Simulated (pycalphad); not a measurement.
## Effect of Al content in Zn-Al

Computed with pycalphad from the COST 507 light-alloy database (1999), at 1 atm. The data set is of 1999 and partly superseded. Phase fractions are per mole of atoms.

| alloy | liquidus (°C) | first solid | solidus (°C) | phases at 167 °C |
|---|---|---|---|---|
| Zn-3.21Al (at.%) | 408 | HCP_ZN | 381 | HCP_ZN 0.97, FCC_A1 0.03 |
| Zn-9.62Al (at.%) | 387 | HCP_ZN | 381 | HCP_ZN 0.90, FCC_A1 0.10 |
| Zn-12.82Al (at.%) | [?] | FCC_A1 | 381 | [?] |
| Zn-19.23Al (at.%) | 419 | FCC_A1 | 381 | HCP_ZN 0.80, FCC_A1 0.20 |
| Zn-25.64Al (at.%) | 444 | FCC_A1 | 381 | HCP_ZN 0.74, FCC_A1 0.26 |
| Zn-38.46Al (at.%) | 485 | FCC_A1 | 400 | HCP_ZN 0.60, FCC_A1 0.40 |

### Question
Fill in the missing entries.

### Answer

- Zn-12.82Al (at.%), liquidus (°C): 388
- Zn-12.82Al (at.%), phases at 167 °C: HCP_ZN 0.87, FCC_A1 0.13

FCC_A1 is fcc; HCP_ZN is hcp (Zn).
